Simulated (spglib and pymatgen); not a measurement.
Space group Pm-3m (No. 221); a = b = c = 3.8405 Å, α = β = γ = 90.00°

```csv
atom,site,symmetry,x,y,z
Rh,3d,4/mm.m,0.0000,0.0000,0.5000
Pt,1b,m-3m,0.5000,0.5000,0.5000
```

In the conventional cell, repeated periodically, the Rh atom at (0.0000, 0.0000, 0.5000) of the first cell is removed; no atom relaxes.

### Question
What space group results, and how do the sites split?

### Answer
Tetragonal, point group 4/mmm (order 16, from 48), Pearson symbol tP3. Geometry alone; nothing is said of energy. Sites in one of the equivalent settings:

Space group P4/mmm (No. 123); a = 3.840 Å, b = 3.840 Å, c = 3.840 Å, α = 90.00°, β = 90.00°, γ = 90.00°

```
atom  site  symmetry       x       y       z
----  ----  --------  ------  ------  ------
Rh      2f      mmm.  0.0000  0.5000  0.0000
Pt      1d     4/mmm  0.5000  0.5000  0.5000
```

Coordinates from mp-974370 of the Materials Project (computed, not measured). Worked out with spglib and pymatgen to 0.01 Å.
